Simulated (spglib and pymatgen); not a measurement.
**Rb$_{4}$SbRhCl$_{12}$ in P4/mmm**

Space group P4/mmm (No. 123); a = 7.091 Å, b = 7.091 Å, c = 10.204 Å, α = 90.00°, β = 90.00°, γ = 90.00°

```csv
atom,site,symmetry,x,y,z
Rb,4i,2mm.,0.0000,0.5000,0.2168
Sb,1d,4/mmm,0.5000,0.5000,0.5000
Rh,1a,4/mmm,0.0000,0.0000,0.0000
Cl,2g,4mm,0.0000,0.0000,0.2318
Cl,2h,4mm,0.5000,0.5000,0.2648
Cl,4k,m.2m,0.2615,0.2615,0.5000
Cl,4j,m.2m,0.2355,0.2355,0.0000
```

Question: Describe the stacking of atomic layers parallel to (100) and the surface mesh of an ideal cut.

Answer: Surface mesh 7.091 Å × 10.204 Å, angle 90.0°, area 72.36 Å². The stacking repeats (up to a lateral shift) every 7.091 Å. Layers (atoms within 0.1 Å grouped), per mesh:

| layer | height (Å) | atoms | formal charge | gap to next (Å) |
|---|---|---|---|---|
| 1 | 0.00 | Cl2 Rb2 Sb | +5 | 1.69 |
| 2 | 1.69 | Cl2 | -2 | 0.18 |
| 3 | 1.88 | Cl2 | -2 | 1.67 |
| 4 | 3.55 | Cl2 Rb2 Rh | +3 | 1.67 |
| 5 | 5.22 | Cl2 | -2 | 0.18 |
| 6 | 5.40 | Cl2 | -2 | 1.69 |

With formal charges Rb +1, Sb +5, Rh +3, Cl -1: every repeat unit of whole layers carries a dipole, Tasker type III (polar); the ideal cut needs charge compensation.

Structure: Materials Project mp-1219625, relaxed with DFT. Worked out with spglib and pymatgen to 0.01 Å.
